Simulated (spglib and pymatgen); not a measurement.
Space group P6₃/mmc (No. 194); a = 4.5261 Å, b = 4.5261 Å, c = 18.1271 Å, α = 90.00°, β = 90.00°, γ = 120.00°

```json
[
 {"atom": "Eu", "site": "2a", "symmetry": "-3m.", "x": "0.0000", "y": "0.0000", "z": "0.0000"},
 {"atom": "Eu", "site": "2b", "symmetry": "-6m2", "x": "0.0000", "y": "0.0000", "z": "0.2500"},
 {"atom": "Ga", "site": "4f", "symmetry": "3m.", "x": "0.6667", "y": "0.3333", "z": "0.1627"},
 {"atom": "Sn", "site": "4f", "symmetry": "3m.", "x": "0.3333", "y": "0.6667", "z": "0.1156"}
]
```

All Ga atoms are moved by 0.15 Å along [110], the rest is kept.

Q: Give the symmetry of the changed crystal and its independent sites.

A: Orthorhombic, point group mm2 (order 4, from 24), Pearson symbol oS24. (No energy is implied.) Sites in one of the equivalent settings:

Space group Ama2 (No. 40); a = 18.1271 Å, b = 7.8395 Å, c = 4.5261 Å, α = β = γ = 90.00°

```csv
atom,site,symmetry,x,y,z
Eu,4a,..2,0.0000,0.0000,0.0000
Eu,4b,m..,0.2500,0.0000,0.0000
Ga,8c,1,0.1627,0.6667,0.0331
Sn,8c,1,0.1156,0.3333,0.0000
```

Structure: Materials Project mp-1102160, relaxed with DFT. Analysis: spglib and pymatgen, 0.01 Å.
